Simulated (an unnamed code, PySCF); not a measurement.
Pulling on the Si1–Si2 bond in H4Si2 (SMILES [SiH2]=[SiH2]) (multiplicity 1 held, fragments rigid). Energies count from the point at 2.159 Å.
Geometry at that point (charge 0, multiplicity 1):
```xyz
6

Si    -1.063    -0.034     0.183
Si     1.063     0.034    -0.183
H     -1.879     1.172    -0.074
H     -1.802    -1.286    -0.083
H      1.879    -1.172     0.074
H      1.802     1.286     0.083
```

R- and RO- levels are restricted; in cc, def2 and unpolarised 6-31G sets they are followed outwards from rest.

Rows in 3-21G, 6-31G* carry no dispersion term and start afresh at each structure (6-31G* with six Cartesian d functions). MP2/6-31G* freezes PySCF's default core.

Programs: unnamed code (Gaussian basis) for Hartree–Fock, density functionals and correlated methods; PySCF for 3-21G rows, 6-31G* rows.

Q: One of these levels gives 2.490 eV for the energy at R = 6.908 Å. Which one is it?
A. R-r2SCAN/cc-pV(T+d)Z
B. R-MP2/6-31G*
C. R-HF/3-21G

A: C, R-HF/3-21G. The others give 3.885 (R-r2SCAN/cc-pV(T+d)Z), 3.454 (R-MP2/6-31G*)

Doubts at one or more of the structures used: a restricted determinant that unrestricted orbitals would lower (R-HF/3-21G, R-r2SCAN/cc-pV(T+d)Z, R-MP2/6-31G*).

The unnamed code is a program for electronic structure.
